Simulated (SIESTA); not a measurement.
**A self-consistent single point of C (C2/m, 2 atoms in the cell) with SIESTA**

Method of the run: SIESTA with GGA PBEsol, numerical atomic orbitals DZP, PseudoDojo PBEsol standard norm-conserving potentials (rewritten from UPF to PSML).

This input was run:

```
# files in the folder: C.psml (PseudoDojo PBEsol standard)
SystemName  C
SystemLabel C

NumberOfAtoms                2
NumberOfSpecies              1
%block ChemicalSpeciesLabel
  1 6 C
%endblock ChemicalSpeciesLabel
LatticeConstant              1.0 Bohr
%block LatticeVectors
     4.020052179   -2.321112804    0.000000000
     4.020052179    2.321112804    0.000000000
    -2.606062717    0.000000000    6.619398810
%endblock LatticeVectors
AtomicCoordinatesFormat      Ang
%block AtomicCoordinatesAndAtomicSpecies
     3.545522674   -0.000000000    0.000315255  1
    -0.669951674    0.000000000    3.502519745  1
%endblock AtomicCoordinatesAndAtomicSpecies

XC.functional                GGA
XC.authors                   PBEsol
PAO.BasisSize                DZP
PAO.EnergyShift              0.01 Ry
MeshCutoff                   300 Ry
%block kgrid.MonkhorstPack
   16   0   0  0.0
    0  16   0  0.0
    0   0   9  0.0
%endblock kgrid.MonkhorstPack
OccupationFunction           MP
OccupationMPOrder            0
ElectronicTemperature        50.0 meV

MaxSCFIterations             150
SCF.Mixer.Method             Broyden
SCF.Mixer.Weight             0.2
SCF.Mixer.History            6
SCF.DM.Tolerance             1.0E-05
Diag.ParallelOverK           true
WriteForces                  true
Charge.Mulliken              end
```

Output (repeated stretches shortened):

```
reinit: Reading from file input.fdf

reinit: System Name: C
reinit: System Label: C

coor:   Atomic-coordinates input format  =     Cartesian coordinates
coor:                                          (in Angstroms)

siesta: Atomic coordinates (Bohr) and species
siesta:      6.70007  -0.00000   0.00060  1        1
siesta:     -1.26603   0.00000   6.61880  1        2

siesta: System type = bulk

initatomlists: Number of atoms, orbitals, and projectors:      2    26    16

siesta: ******************** Simulation parameters ****************************
redata: Spin configuration                          = none
redata: Time-Reversal Symmetry                      = T
redata: Number of Atomic Species                    =        1
redata: Mesh Cutoff                                 =   300.0000 Ry
redata: Net charge of the system                    =     0.0000 |e|
redata: Min. number of SCF Iter                     =        0
redata: Max. number of SCF Iter                     =      150
redata: SCF convergence failure will abort job
redata: SCF mix quantity                            = Hamiltonian
redata: Mix DM or H after convergence               =   F
redata: Recompute H after scf cycle                 =   F
redata: Mix DM in first SCF step                    =   T
redata: No kicks to SCF
redata: DM Mixing Weight for Kicks                  =     0.5000
redata: Require Harris convergence for SCF          =   F
redata: Harris energy tolerance for SCF             =     0.000100 eV
redata: Require DM convergence for SCF              =   T
redata: DM tolerance for SCF                        =     0.000010
redata: Require EDM convergence for SCF             =   F
redata: EDM tolerance for SCF                       =     0.001000 eV
redata: Require H convergence for SCF               =   T
redata: Hamiltonian tolerance for SCF               =     0.001000 eV
redata: Require (free) Energy convergence for SCF   =   F
redata: (free) Energy tolerance for SCF             =     0.000100 eV
redata: Using DFT-D3 dispersion                     =   F
redata: Using Saved Data (generic)                  =   F
redata: Method of Calculation                       = Diagonalization
redata: Electronic Temperature                      =   580.2259 K
redata: Number of TDED substeps                     =        3
redata: Dynamics option                             = Single-point calculation
redata: Save all siesta data in one NC              =   F
redata: ***********************************************************************

%block SCF.Mixers
  Broyden
%endblock SCF.Mixers

%block SCF.Mixer.Broyden
  # Mixing method
  method broyden

  # Mixing options
  weight 0.2000
  weight.linear 0.2000
  weight.prime 0.2000
  history 6
%endblock SCF.Mixer.Broyden

DM_history_depth set to one: no extrapolation allowed by default for geometry relaxation
Size of DM history Fstack: 1
Total number of electrons:     8.000000
Total ionic charge:     8.000000

* ProcessorY, Blocksize:    1  27

* Orbital distribution balance (max,min):    26    26

k-point displ. along   1 input, could be:     0.00    0.50
k-point displ. along   2 input, could be:     0.00    0.50
 Kpoints in:         1280 . Kpoints trimmed:         1168

siesta: k-grid: Number of k-points = 1168
siesta: k-points from Monkhorst-Pack grid
siesta: k-cutoff (effective) =    16.940 Ang
siesta: k-point supercell and displacements
siesta: k-grid:    16     0     0      0.000
siesta: k-grid:     0    16     0      0.000
siesta: k-grid:     0     0     9      0.000

diag: Algorithm                                     = D&C
diag: Parallel over k                               =   F
diag: Use parallel 2D distribution                  =   F
diag: Parallel block-size                           = 27
diag: Parallel distribution                         =     1 x     1
diag: Used triangular part                          = Lower
diag: Absolute tolerance                            =  0.100E-15
diag: Orthogonalization factor                      =  0.100E-05
diag: Memory factor                                 =  1.0000

superc: Internal auxiliary supercell:     7 x     7 x     5  =     245
superc: Number of atoms, orbitals, and projectors:    490   6370   3920

                        Single-point calculation

superc: Internal auxiliary supercell:     7 x     7 x     5  =     245
superc: Number of atoms, orbitals, and projectors:    490   6370   3920

outcell: Unit cell vectors (Ang):
        2.127320   -1.228280    0.000000
        2.127320    1.228280    0.000000
       -1.379069    0.000000    3.502835

outcell: Cell vector modules (Ang)   :    2.456453    2.456453    3.764530
outcell: Cell angles (23,13,12) (deg):    108.4966    108.4966     60.0029
outcell: Cell volume (Ang**3)        :     18.3054
new_DM -- step:     1
Initializing Density Matrix...

Attempting to read DM from file... Failed...
DM filled with atomic data:

InitMesh: MESH = 24 x 24 x 40 = 23040
InitMesh: Mesh cutoff (required, used) =   300.000   360.398 Ry

stepf: Methfessel-Paxton step function
       Using Hermite-Gauss polynomials of order  0

        iscf     Eharris(eV)        E_KS(eV)     FreeEng(eV)     dDmax    Ef(eV) dHmax(eV)
   scf:    1     -324.418935     -326.109505     -326.109505  1.834956 -5.580401  2.209436
   scf:    2     -326.228624     -326.170321     -326.170321  0.021005 -5.495204  1.589831
   scf:    3     -326.292528     -326.240674     -326.240674  0.060806 -4.912855  0.040564
   scf:    4     -326.240669     -326.240672     -326.240672  0.000472 -4.929655  0.025578
   scf:    5     -326.240865     -326.240774     -326.240774  0.001505 -4.947360  0.008346
   scf:    6     -326.240783     -326.240779     -326.240779  0.000498 -4.945492  0.000730
   scf:    7     -326.240779     -326.240779     -326.240779  0.000014 -4.945526  0.000577
   scf:    8     -326.240779     -326.240779     -326.240779  0.000024 -4.945360  0.000552
   scf:    9     -326.240779     -326.240779     -326.240779  0.000006 -4.945395  0.000430

SCF Convergence by DM+H criterion
max |DM_out - DM_in|         :     0.0000058405
max |H_out - H_in|      (eV) :     0.0004300622
SCF cycle converged after 9 iterations

Using DM_out to compute the final energy and forces

siesta: E_KS(eV) =             -326.2408

siesta: E_KS - E_eggbox =      -326.2408

siesta: Atomic forces (eV/Ang):
     1   -0.000454    0.000000    0.010255
     2    0.000454   -0.000000   -0.010255
   Tot    0.000000    0.000000   -0.000000
   Max    0.010255
   Res    0.005927    sqrt( Sum f_i^2 / 3N )
   Max    0.010255    constrained

Stress tensor Voigt[x,y,z,yz,xz,xy] (kbar):     -167.49     -167.03       16.81        0.00        0.22        0.00
(Free)E + p*V (eV/cell)     -325.0308
Target enthalpy (eV/cell)     -326.2408

siesta: Program's energy decomposition (eV):
siesta: Ebs     =      -112.614737
siesta: Eions   =       564.684334
siesta: Ena     =       149.703305
siesta: Ekin    =       223.999797
siesta: Enl     =       -11.871102
siesta: Eso     =         0.000000
siesta: Edftu   =         0.000000
siesta: DEna    =        -8.160323
siesta: DUscf   =         0.566166
siesta: DUext   =         0.000000
siesta: Ex      =      -104.679957
siesta: Ec      =       -11.114331
siesta: Exc     =      -115.794287
siesta: Eharris =      -326.240779
siesta: Etot    =      -326.240779
siesta: FreeEng =      -326.240779

siesta: Stress tensor (static) (eV/Ang**3):
siesta:    -0.104541   -0.000000    0.000134
siesta:     0.000000   -0.104254    0.000000
siesta:     0.000134    0.000000    0.010491

siesta: Cell volume =         18.305428 Ang**3

siesta: Pressure (static):
siesta:                Solid            Molecule  Units
siesta:           0.00071993          0.00072744  Ry/Bohr**3
siesta:           0.06610126          0.06679014  eV/Ang**3
siesta:         105.90588826        107.00959857  kBar

mulliken: Atomic and Orbital Populations:

Species: C
Atom  Qatom  Qorb
               2s      2s      2py     2pz     2px     2py     2pz     2px
               3Pdxy   3Pdyz   3Pdz2   3Pdxz   3Pdx2-y2
   1  4.000   0.582   0.419   0.423   0.683   0.422   0.530   0.241   0.530
              0.045   0.037   0.007   0.037   0.045
   2  4.000   0.582   0.419   0.423   0.683   0.422   0.530   0.241   0.530
              0.045   0.037   0.007   0.037   0.045

mulliken: Qtot =        8.000

Mulliken Atomic Populations:
Atom #   charge [q] valence [e]  Species
     1     0.000000    4.000000  C
     2    -0.000000    4.000000  C
 Total    -0.000000
```

The run converged in 9 iterations.

The starting cell comes from a database of computed structures (which also holds hypothetical and non-ambient phases and stackings), without a prior relaxation at this level. Values carry the incompleteness of an atom-centred basis. With a pressure of about 11 GPa the cell is away from its equilibrium volume at this level.
